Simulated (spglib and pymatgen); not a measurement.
YAlAu structure problem

Data:

```cif
data_Al4Au4Y4
_chemical_formula_sum 'Y4 Al4 Au4'
_space_group_name_H-M_alt 'P 1'
_space_group_IT_number 1
_cell_length_a 7.18064
_cell_length_b 4.45939
_cell_length_c 7.75991
_cell_angle_alpha 90.000
_cell_angle_beta 90.000
_cell_angle_gamma 90.000
loop_
_space_group_symop_operation_xyz
  'x, y, z'
loop_
_atom_site_label
_atom_site_type_symbol
_atom_site_fract_x
_atom_site_fract_y
_atom_site_fract_z
_atom_site_occupancy
Y1 Y 0.50681 0.25000 0.70080 1
Y2 Y 0.49319 0.75000 0.29920 1
Y3 Y 0.99319 0.75000 0.20080 1
Y4 Y 0.00681 0.25000 0.79920 1
Al1 Al 0.67721 0.25000 0.07861 1
Al2 Al 0.32279 0.75000 0.92139 1
Al3 Al 0.82279 0.75000 0.57861 1
Al4 Al 0.17721 0.25000 0.42139 1
Au1 Au 0.78775 0.25000 0.40738 1
Au2 Au 0.21225 0.75000 0.59262 1
Au3 Au 0.71225 0.75000 0.90738 1
Au4 Au 0.28775 0.25000 0.09262 1
```

Reduce this cell to its standard setting and name the space group.

Orthorhombic, point group mmm, Pearson symbol oP12; the primitive cell holds 12 atoms. Sites, in one of the equivalent choices of origin:

Space group Pnma (No. 62); a = 7.181 Å, b = 4.459 Å, c = 7.760 Å, α = β = γ = 90.00°

```
atom  site  symmetry       x       y       z
----  ----  --------  ------  ------  ------
Y       4c       .m.  0.0068  0.2500  0.7992
Al      4c       .m.  0.1772  0.2500  0.4214
Au      4c       .m.  0.2877  0.2500  0.0926
```

The structure is the DFT-relaxed one (GGA, GGA+U or r2SCAN) of Materials Project entry mp-1102840. By spglib and pymatgen, symprec 0.01 Å.
